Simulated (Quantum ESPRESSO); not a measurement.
# TlSrF3 (cubic perovskite type): gap and tunnelling decay against the lattice constant, part 3 of 4

Wanted: energy, gap and decay constants of TlSrF3 (cubic perovskite type) over a range of lattice constants.

Quantum ESPRESSO 7.5; plane-wave DFT, PBE, GBRV ultrasoft pseudopotentials.

So far: The structure; Self-consistent run, a = 4.5 Å; Complex band structure, a = 4.5 Å; SCF with pw.x, a = 4.644 Å.

The structure was built from a prototype and need not be the compound's stable phase.

**5. Complex bands with pwcond.x, a = 4.644 Å**

Level of this step: complex band structure by pwcond; plane-wave DFT, PBE, GBRV ultrasoft pseudopotentials (Quantum ESPRESSO).

Input file a1.cbs.in:

```
&inputcond
  outdir = './out'
  prefixl = 'a1.scf'
  band_file = 'a1.cbs'
  ikind = 0
  ewind = 4.0
  epsproj = 1e-05
  nz1 = 7
  energy0 = 9.45
  denergy = -0.35
/
3
  0.00000000 0.00000000 1.00000000
  0.50000000 0.00000000 1.00000000
  0.50000000 0.50000000 1.00000000
31
```

Started as:

```sh
OMP_NUM_THREADS=1 mpirun -n 4 pwcond.x -in a1.cbs.in > a1.cbs.out
```

What it wrote:

```text
[banner, memory and clock lines left out]
Program PWCOND v.7.5 starts
[citation notice left out]

[...]
./out/a1.scf.save/

[...]
negative rho (up, down):  1.173E-01 0.000E+00
     Reading collected, re-writing distributed wavefunctions

===== INPUT FILE containing the left lead =====

     GEOMETRY:

     lattice parameter (alat)  =       8.7759  a.u.
     the volume                =     675.8857 (a.u.)^3
     the cross section         =      77.0162 (a.u.)^2
     l of the unit cell        =       1.0000 (alat)
[...]
-0.1314865  -0.0000000  -0.7000000
   0.1910745   0.0000000  -0.7000000
   0.2179690  -0.0000000  -0.7000000

---  E-Ef =   -1.0500000  k =    0.5000000   0.5000000
---  ie =         31  ik =          3
 Nchannels of the left tip =            4
 Right moving states:
   k1(2pi/a)   k2(2pi/a)   E-Ef (eV)
  -0.0215200   0.0000000  -1.0500000
  -0.0215200   0.0000000  -1.0500000
  -0.2731617   0.0000000  -1.0500000
  -0.3089231  -0.0000000  -1.0500000
 Left moving states:
   k1(2pi/a)   k2(2pi/a)   E-Ef (eV)
   0.0215200   0.0000000  -1.0500000
   0.0215200   0.0000000  -1.0500000
   0.2731617   0.0000000  -1.0500000
   0.3089231  -0.0000000  -1.0500000

[...]
```

Run time: 97 s. Hardware: 4 MPI ranks of Intel Xeon 6975P-C (Granite Rapids), shared host; peak memory 0.37 GiB.

Numbers from this step:

| Quantity | Value |
| --- | --- |
| peak of the smallest κ at (1/2, 1/2) | 0.494 Å⁻¹ |

K across = (0, 0) in the cell's reciprocal vectors; values within 0.0025 1/Å of each other count once, columns are sorted by size at each energy, a dash where no further value was kept. Im kz of the slowest decaying states against energy, zero at the highest filled level of the SCF mesh:

| energy (eV) | decay 1 (Å⁻¹) | decay 2 (Å⁻¹) | decay 3 (Å⁻¹) |
| --- | --- | --- | --- |
| -1.05 | 0.1 | 0.173 | 0.4 |
| -0.70 | 0.047 | 0.218 | 0.336 |
| -0.35 | 0.556 | 0.667 | 0.741 |
| 0.00 | 0.173 | 0.612 | 0.761 |
| 0.35 | 0.224 | 0.258 | 0.68 |
| 0.70 | 0.29 | 0.313 | 0.723 |
| 1.05 | 0.326 | 0.354 | 0.753 |
| 1.40 | 0.345 | 0.385 | 0.775 |
| 1.75 | 0.352 | 0.411 | 0.791 |
| 2.10 | 0.35 | 0.432 | 0.804 |
| 2.45 | 0.34 | 0.449 | 0.812 |
| 2.80 | 0.322 | 0.464 | 0.819 |
| 3.15 | 0.297 | 0.476 | 0.823 |
| 3.50 | 0.261 | 0.485 | 0.825 |
| 3.85 | 0.212 | 0.492 | 0.827 |
| 4.20 | 0.137 | 0.498 | 0.827 |
| 4.55 | 0.502 | 0.827 | 0.923 |
| 4.90 | 0.504 | 0.792 | 0.829 |
| 5.25 | 0.504 | 0.747 | 0.832 |
| 5.60 | 0.503 | 0.689 | 0.837 |
| 5.95 | 0.5 | 0.612 | 0.845 |
| 6.30 | 0.496 | 0.503 | 0.82 |
| 6.65 | 0.328 | 0.489 | 0.793 |
| 7.00 | 0.48 | 0.763 | 0.914 |
| 7.35 | 0.031 | 0.089 | 0.469 |
| 7.70 | 0.103 | 0.263 | 0.456 |
| 8.05 | 0.131 | 0.3 | 0.439 |
| 8.40 | 0.145 | 0.299 | 0.417 |
| 8.75 | 0.149 | 0.272 | 0.391 |
| 9.10 | 0.145 | 0.219 | 0.357 |
| 9.45 | 0.117 | 0.132 | 0.312 |

**6. Self-consistent run, a = 4.787 Å**

Input file a2.scf.in:

```
&control
  prefix = 'a2.scf'
  outdir = './out'
  pseudo_dir = './pseudo'
  calculation = 'scf'
  tprnfor = .true.
/
&system
  ibrav = 0
  nat = 5
  ntyp = 3
  ecutwfc = 40
  ecutrho = 200
  occupations = 'fixed'
  nbnd = 26
/
&electrons
  conv_thr = 1e-09
  mixing_beta = 0.6
  electron_maxstep = 120
/
ATOMIC_SPECIES
  Tl  204.3800  tl_pbe_v1.2.uspp.F.UPF
  F   18.9984  f_pbe_v1.4.uspp.F.UPF
  Sr  87.6200  sr_pbe_v1.uspp.F.UPF
CELL_PARAMETERS angstrom
  4.78700000000000 0.00000000000000 0.00000000000000
  0.00000000000000 4.78700000000000 0.00000000000000
  0.00000000000000 0.00000000000000 4.78700000000000
ATOMIC_POSITIONS crystal
  Tl  0.000000000000 0.000000000000 0.000000000000
  F   0.500000000000 0.500000000000 0.000000000000
  Sr  0.500000000000 0.500000000000 0.500000000000
  F   0.500000000000 0.000000000000 0.500000000000
  F   0.000000000000 0.500000000000 0.500000000000
K_POINTS automatic
  6 6 6 0 0 0
```

Started as:

```sh
OMP_NUM_THREADS=1 mpirun -n 4 pw.x -nk 4 -in a2.scf.in > a2.scf.out
```

What it wrote:

```text
[banner, memory and clock lines left out]
Program PWSCF v.7.5 starts
[...]
Message from routine setup:
[...]
number of electrons       =        44.00
     number of Kohn-Sham states=           26
     kinetic-energy cutoff     =      40.0000  Ry
     charge density cutoff     =     200.0000  Ry
[...]
number of k points=    20
[...]
Dense  grid:    35513 G-vectors     FFT dimensions: (  45,  45,  45)
[...]
negative rho (up, down):  1.180E-01 0.000E+00
     Starting wfcs are   34 randomized atomic wfcs
[...]
negative rho (up, down):  1.192E-01 0.000E+00
[...]
estimated scf accuracy    <       1.00972464 Ry
[...]
negative rho (up, down):  1.199E-01 0.000E+00
[...]
estimated scf accuracy    <       0.82754162 Ry
[...]
negative rho (up, down):  1.208E-01 0.000E+00
[...]
estimated scf accuracy    <       0.01334279 Ry
[...]
negative rho (up, down):  1.203E-01 0.000E+00
[...]
estimated scf accuracy    <       0.00121915 Ry
[...]
negative rho (up, down):  1.199E-01 0.000E+00
[...]
estimated scf accuracy    <       0.00018729 Ry
[...]
negative rho (up, down):  1.200E-01 0.000E+00
[...]
estimated scf accuracy    <       0.00003625 Ry
[...]
negative rho (up, down):  1.200E-01 0.000E+00
[...]
estimated scf accuracy    <       0.00000037 Ry
[...]
negative rho (up, down):  1.200E-01 0.000E+00
[...]
estimated scf accuracy    <       0.00000028 Ry
[...]
negative rho (up, down):  1.200E-01 0.000E+00
[...]
estimated scf accuracy    <       0.00000007 Ry
[...]
negative rho (up, down):  1.200E-01 0.000E+00
[...]
estimated scf accuracy    <          1.2E-09 Ry
[...]
negative rho (up, down):  1.200E-01 0.000E+00
[...]
highest occupied, lowest unoccupied level (ev):     2.0202    6.4159
!    total energy              =    -361.57236853 Ry
     estimated scf accuracy    <          2.6E-11 Ry
[...]
one-electron contribution =    -132.98240141 Ry
     hartree contribution      =      92.05102222 Ry
     xc contribution           =    -108.56896518 Ry
     ewald contribution        =    -212.07202416 Ry
     convergence has been achieved in  11 iterations
     negative rho (up, down):  1.200E-01 0.000E+00
[...]
Total force =     0.000000     Total SCF correction =     0.000000
[...]
```

The job ended after 6.2 s (4 MPI ranks; peak memory 0.43 GiB; 24 s of CPU time).

Read from the output:

```
free energy                          : -4919.4427 eV
valence top, on the run's zero       : 2.020 eV
conduction bottom, on the run's zero : 6.416 eV
gap by band count                    : 4.396 eV
```

The run needed 11 iterations to bring the estimated error under 1e-09 Ry.

**7. Complex bands with pwcond.x, a = 4.787 Å**

a2.cbs.in, as its differences from the input of step 5:

```diff
@@ -2,4 +2,4 @@
   outdir = './out'
-  prefixl = 'a1.scf'
-  band_file = 'a1.cbs'
+  prefixl = 'a2.scf'
+  band_file = 'a2.cbs'
   ikind = 0
```

Started as:

```sh
OMP_NUM_THREADS=1 mpirun -n 4 pwcond.x -in a2.cbs.in > a2.cbs.out
```

What it wrote:

```text
[banner, memory and clock lines left out]
Program PWCOND v.7.5 starts
[citation notice left out]

[...]
./out/a2.scf.save/

[...]
negative rho (up, down):  1.200E-01 0.000E+00
     Reading collected, re-writing distributed wavefunctions

===== INPUT FILE containing the left lead =====

     GEOMETRY:

     lattice parameter (alat)  =       9.0461  a.u.
     the volume                =     740.2644 (a.u.)^3
     the cross section         =      81.8323 (a.u.)^2
     l of the unit cell        =       1.0000 (alat)
[...]
Left moving states:
   k1(2pi/a)   k2(2pi/a)   E-Ef (eV)
   0.2146588   0.0000000  -0.7000000
   0.2357082  -0.0000000  -0.7000000

---  E-Ef =   -1.0500000  k =    0.5000000   0.5000000
---  ie =         31  ik =          3
 Nchannels of the left tip =            4
 Right moving states:
   k1(2pi/a)   k2(2pi/a)   E-Ef (eV)
  -0.1665939   0.0000000  -1.0500000
  -0.1665939   0.0000000  -1.0500000
  -0.3192185   0.0000000  -1.0500000
  -0.3433529  -0.0000000  -1.0500000
 Left moving states:
   k1(2pi/a)   k2(2pi/a)   E-Ef (eV)
   0.1665853   0.0000000  -1.0500000
   0.1665853   0.0000000  -1.0500000
   0.3192185   0.0000000  -1.0500000
   0.3433529  -0.0000000  -1.0500000

[...]
```

It took 1.8 min on 4 MPI ranks; peak memory 0.39 GiB; 7.1 min of CPU time.

This step gave:

* peak of the smallest κ at (1/2, 1/2): 0.498 Å⁻¹

K across = (0, 0) in the cell's reciprocal vectors; values within 0.0025 1/Å of each other count once, columns are sorted by size at each energy, a dash where no further value was kept. Im kz of the slowest decaying states against energy, zero at the highest filled level of the SCF mesh:

| energy (eV) | decay 1 (Å⁻¹) | decay 2 (Å⁻¹) | decay 3 (Å⁻¹) |
| --- | --- | --- | --- |
| -1.05 | 0.263 | 0.575 | 0.651 |
| -0.70 | 0.303 | 0.605 | 1.44 |
| -0.35 | 0.452 | 0.56 | 0.619 |
| 0.00 | 0.182 | 0.552 | 0.733 |
| 0.35 | 0.246 | 0.273 | 0.655 |
| 0.70 | 0.315 | 0.33 | 0.712 |
| 1.05 | 0.351 | 0.37 | 0.75 |
| 1.40 | 0.368 | 0.402 | 0.777 |
| 1.75 | 0.374 | 0.427 | 0.796 |
| 2.10 | 0.369 | 0.447 | 0.811 |
| 2.45 | 0.357 | 0.463 | 0.821 |
| 2.80 | 0.337 | 0.476 | 0.828 |
| 3.15 | 0.308 | 0.486 | 0.833 |
| 3.50 | 0.269 | 0.494 | 0.836 |
| 3.85 | 0.216 | 0.5 | 0.839 |
| 4.20 | 0.133 | 0.504 | 0.84 |
| 4.55 | 0.506 | 0.819 | 0.842 |
| 4.90 | 0.506 | 0.778 | 0.845 |
| 5.25 | 0.504 | 0.726 | 0.85 |
| 5.60 | 0.501 | 0.656 | 0.851 |
| 5.95 | 0.495 | 0.558 | 0.828 |
| 6.30 | 0.408 | 0.487 | 0.802 |
| 6.65 | 0.478 | 0.773 | 0.928 |
| 7.00 | 0.028 | 0.086 | 0.465 |
| 7.35 | 0.103 | 0.291 | 0.449 |
| 7.70 | 0.131 | 0.334 | 0.43 |
| 8.05 | 0.143 | 0.336 | 0.405 |
| 8.40 | 0.143 | 0.313 | 0.375 |
| 8.75 | 0.133 | 0.267 | 0.335 |
| 9.10 | 0.109 | 0.189 | 0.282 |
| 9.45 | 0.025 | 0.209 | 0.355 |

K across = (1/2, 0) in the cell's reciprocal vectors; values within 0.0025 1/Å of each other count once, columns are sorted by size at each energy, a dash where no further value was kept. Table of Im kz of the slowest decaying states by energy, zero at the highest filled level of the SCF mesh:

| energy (eV) | decay 1 (Å⁻¹) | decay 2 (Å⁻¹) | decay 3 (Å⁻¹) |
| --- | --- | --- | --- |
| -1.05 | 0.353 | 0.434 | 0.589 |
| -0.70 | 0.108 | 0.134 | 0.231 |
| -0.35 | 0.095 | 0.348 | 0.574 |
| 0.00 | 0.179 | 0.386 | 0.487 |
| 0.35 | 0.267 | 0.49 | 0.55 |
| 0.70 | 0.321 | 0.584 | 0.674 |
| 1.05 | 0.36 | 0.602 | 0.751 |
| 1.40 | 0.388 | 0.609 | 0.742 |
| 1.75 | 0.408 | 0.608 | 0.702 |
| 2.10 | 0.421 | 0.602 | 0.664 |
| 2.45 | 0.426 | 0.592 | 0.627 |
| 2.80 | 0.422 | 0.58 | 0.59 |
| 3.15 | 0.404 | 0.551 | 0.569 |
| 3.50 | 0.368 | 0.509 | 0.561 |
| 3.85 | 0.306 | 0.461 | 0.556 |
| 4.55 | 0.341 | 0.551 | 0.797 |
| 4.90 | 0.253 | 0.549 | 0.787 |
| 5.25 | 0.09 | 0.546 | 0.775 |
| 5.60 | 0.21 | 0.543 | 0.76 |
| 5.95 | 0.285 | 0.539 | 0.744 |
| 6.30 | 0.327 | 0.534 | 0.725 |
| 6.65 | 0.056 | 0.352 | 0.528 |
| 7.00 | 0.179 | 0.365 | 0.52 |
| 7.35 | 0.232 | 0.369 | 0.511 |
| 7.70 | 0.265 | 0.364 | 0.501 |
| 8.05 | 0.288 | 0.353 | 0.489 |
| 8.40 | 0.306 | 0.334 | 0.475 |
| 8.75 | 0.306 | 0.321 | 0.446 |
| 9.10 | 0.266 | 0.343 | 0.371 |
| 9.45 | 0.156 | 0.21 | 0.29 |

K across = (1/2, 1/2) in the cell's reciprocal vectors; values within 0.0025 1/Å of each other count once, columns are sorted by size at each energy, a dash where no further value was kept. Table of Im kz of the slowest decaying states by energy, zero at the highest filled level of the SCF mesh:

| energy (eV) | decay 1 (Å⁻¹) | decay 2 (Å⁻¹) | decay 3 (Å⁻¹) |
| --- | --- | --- | --- |
| -1.05 | 1.05 | 1.15 | 1.18 |
| -0.70 | 0.031 | 0.984 | 1.26 |
| -0.35 | 0.89 | 1.02 | 1.32 |
| 0.00 | 0.188 | 0.255 | 0.551 |
| 0.35 | 0.274 | 0.36 | 0.686 |
| 0.70 | 0.329 | 0.433 | 0.73 |
| 1.05 | 0.37 | 0.49 | 0.756 |
| 1.40 | 0.401 | 0.538 | 0.771 |
| 1.75 | 0.425 | 0.581 | 0.779 |
| 2.10 | 0.445 | 0.62 | 0.781 |
| 2.45 | 0.461 | 0.659 | 0.778 |
| 2.80 | 0.474 | 0.69 | 0.699 |
| 3.15 | 0.484 | 0.64 | 0.745 |
| 3.50 | 0.492 | 0.593 | 0.801 |
| 3.85 | 0.498 | 0.544 | 0.873 |
| 4.20 | 0.486 | 0.501 | 0.883 |
| 4.55 | 0.415 | 0.503 | 0.755 |
| 4.90 | 0.316 | 0.504 | 0.63 |
| 5.25 | 0.115 | 0.502 | 0.87 |
| 5.60 | 0.356 | 0.499 | 0.856 |
| 5.95 | 0.07 | 0.494 | 0.839 |
| 6.30 | 0.259 | 0.487 | 0.818 |
| 6.65 | 0.342 | 0.478 | 0.795 |
| 7.00 | 0.207 | 0.394 | 0.466 |
| 7.35 | 0.263 | 0.429 | 0.452 |
| 7.70 | 0.289 | 0.435 | 0.455 |
| 8.05 | 0.301 | 0.415 | 0.474 |
| 8.40 | 0.302 | 0.389 | 0.49 |
| 8.75 | 0.296 | 0.356 | 0.503 |
| 9.10 | 0.281 | 0.313 | 0.463 |
| 9.45 | 0.251 | 0.257 | 0.352 |

**8. Self-consistent run, a = 4.931 Å**

a3.scf.in, as its differences from the input of step 6:

```diff
@@ -1,3 +1,3 @@
 &control
-  prefix = 'a2.scf'
+  prefix = 'a3.scf'
   outdir = './out'
@@ -26,5 +26,5 @@
 CELL_PARAMETERS angstrom
-  4.78700000000000 0.00000000000000 0.00000000000000
-  0.00000000000000 4.78700000000000 0.00000000000000
-  0.00000000000000 0.00000000000000 4.78700000000000
+  4.93100000000000 0.00000000000000 0.00000000000000
+  0.00000000000000 4.93100000000000 0.00000000000000
+  0.00000000000000 0.00000000000000 4.93100000000000
 ATOMIC_POSITIONS crystal
```

Started as:

```sh
OMP_NUM_THREADS=1 mpirun -n 4 pw.x -nk 4 -in a3.scf.in > a3.scf.out
```

What it wrote:

```text
[banner, memory and clock lines left out]
Program PWSCF v.7.5 starts
[...]
Message from routine setup:
[...]
number of electrons       =        44.00
     number of Kohn-Sham states=           26
     kinetic-energy cutoff     =      40.0000  Ry
     charge density cutoff     =     200.0000  Ry
[...]
number of k points=    20
[...]
Dense  grid:    38497 G-vectors     FFT dimensions: (  45,  45,  45)
[...]
negative rho (up, down):  1.168E-01 0.000E+00
     Starting wfcs are   34 randomized atomic wfcs
[...]
negative rho (up, down):  1.181E-01 0.000E+00
[...]
estimated scf accuracy    <       1.04587648 Ry
[...]
negative rho (up, down):  1.187E-01 0.000E+00
[...]
estimated scf accuracy    <       0.92209629 Ry
[...]
negative rho (up, down):  1.196E-01 0.000E+00
[...]
estimated scf accuracy    <       0.01561666 Ry
[...]
negative rho (up, down):  1.191E-01 0.000E+00
[...]
estimated scf accuracy    <       0.00121864 Ry
[...]
negative rho (up, down):  1.188E-01 0.000E+00
[...]
estimated scf accuracy    <       0.00019425 Ry
[...]
negative rho (up, down):  1.188E-01 0.000E+00
[...]
estimated scf accuracy    <       0.00003921 Ry
[...]
negative rho (up, down):  1.188E-01 0.000E+00
[...]
estimated scf accuracy    <       0.00000052 Ry
[...]
negative rho (up, down):  1.188E-01 0.000E+00
[...]
estimated scf accuracy    <       0.00000030 Ry
[...]
negative rho (up, down):  1.188E-01 0.000E+00
[...]
estimated scf accuracy    <       0.00000005 Ry
[...]
negative rho (up, down):  1.188E-01 0.000E+00
[...]
highest occupied, lowest unoccupied level (ev):     1.2854    5.6043
!    total energy              =    -361.56366079 Ry
     estimated scf accuracy    <          5.8E-10 Ry
[...]
one-electron contribution =    -142.99722506 Ry
     hartree contribution      =      95.77836048 Ry
     xc contribution           =    -108.46591167 Ry
     ewald contribution        =    -205.87888454 Ry
     convergence has been achieved in  10 iterations
     negative rho (up, down):  1.188E-01 0.000E+00
[...]
Total force =     0.000000     Total SCF correction =     0.000000
[...]
```

It took 6.2 s on 4 MPI ranks; peak memory 0.45 GiB; 24 s of CPU time.

Numbers from this step:

| Quantity | Value |
| --- | --- |
| free energy | -4919.3242 eV |
| valence top, on the run's zero | 1.285 eV |
| conduction bottom, on the run's zero | 5.604 eV |
| gap by band count | 4.319 eV |

**9. Complex bands with pwcond.x, a = 4.931 Å**

a3.cbs.in, as its differences from the input of step 7:

```diff
@@ -2,4 +2,4 @@
   outdir = './out'
-  prefixl = 'a2.scf'
-  band_file = 'a2.cbs'
+  prefixl = 'a3.scf'
+  band_file = 'a3.cbs'
   ikind = 0
```

Started as:

```sh
OMP_NUM_THREADS=1 mpirun -n 4 pwcond.x -in a3.cbs.in > a3.cbs.out
```

What it wrote:

```text
[banner, memory and clock lines left out]
Program PWCOND v.7.5 starts
[citation notice left out]

[...]
./out/a3.scf.save/

[...]
negative rho (up, down):  1.188E-01 0.000E+00
     Reading collected, re-writing distributed wavefunctions

===== INPUT FILE containing the left lead =====

     GEOMETRY:

     lattice parameter (alat)  =       9.3182  a.u.
     the volume                =     809.0989 (a.u.)^3
     the cross section         =      86.8296 (a.u.)^2
     l of the unit cell        =       1.0000 (alat)
[...]
0.1098898   0.0000000  -0.7000000
   0.2453148   0.0000000  -0.7000000
   0.2664600  -0.0000000  -0.7000000

---  E-Ef =   -1.0500000  k =    0.5000000   0.5000000
---  ie =         31  ik =          3
 Nchannels of the left tip =            4
 Right moving states:
   k1(2pi/a)   k2(2pi/a)   E-Ef (eV)
  -0.3584768   0.0000000  -1.0500000
  -0.3584768   0.0000000  -1.0500000
  -0.4088526  -0.0000000  -1.0500000
  -0.4239417  -0.0000000  -1.0500000
 Left moving states:
   k1(2pi/a)   k2(2pi/a)   E-Ef (eV)
   0.3584768   0.0000000  -1.0500000
   0.3584768   0.0000000  -1.0500000
   0.4088526   0.0000000  -1.0500000
   0.4239417  -0.0000000  -1.0500000

[...]
```

It took 2 min on 4 MPI ranks; peak memory 0.4 GiB.

Numbers from this step:

| Property | Result |
| --- | --- |
| peak of the smallest κ at (1/2, 1/2) | 0.504 Å⁻¹ |

K across = (0, 0) in the cell's reciprocal vectors; values within 0.0025 1/Å of each other count once, columns are sorted by size at each energy, a dash where no further value was kept. Im kz of the slowest decaying states against energy, zero at the highest filled level of the SCF mesh:

| energy (eV) | decay 1 (Å⁻¹) | decay 2 (Å⁻¹) | decay 3 (Å⁻¹) |
| --- | --- | --- | --- |
| -1.05 | 0.373 | 0.717 | 0.752 |
| -0.70 | 0.207 | 0.466 | 0.585 |
| 0.00 | 0.188 | 0.485 | 0.682 |
| 0.35 | 0.272 | 0.287 | 0.63 |
| 1.05 | 0.376 | 0.386 | 0.748 |
| 1.40 | 0.391 | 0.417 | 0.779 |
| 2.10 | 0.386 | 0.459 | 0.817 |
| 2.45 | 0.37 | 0.474 | 0.828 |
| 2.80 | 0.346 | 0.486 | 0.837 |
| 3.50 | 0.27 | 0.501 | 0.846 |
| 3.85 | 0.21 | 0.505 | 0.849 |
| 4.55 | 0.507 | 0.804 | 0.855 |
| 4.90 | 0.504 | 0.756 | 0.86 |
| 5.60 | 0.494 | 0.602 | 0.834 |
| 5.95 | 0.466 | 0.485 | 0.809 |
| 6.30 | 0.163 | 0.474 | 0.781 |
| 7.00 | 0.104 | 0.32 | 0.442 |
| 7.35 | 0.129 | 0.366 | 0.42 |
| 8.05 | 0.13 | 0.348 | 0.359 |
| 8.40 | 0.104 | 0.305 | 0.315 |
| 9.10 | 0.083 | 0.195 | 0.246 |
| 9.45 | 0.118 | 0.24 | 0.4 |

(Continued in part 4 of 4.)

[Logs are printed without paths, hosts, clocks, repeated set-up lines and the standing remarks that a program may print on its own settings, such as how far it seeks lower states.]

[Hosts, paths, dates, database ids (printed as entryN), source tags and the programs' standing remarks are cut or masked in the printed files.]

[Maps of the electrostatic potential energy from the unnamed code leave out the sawtooth potential of an applied field or a dipole correction, so their vacuum need not be flat; planar profiles and work functions include it.]
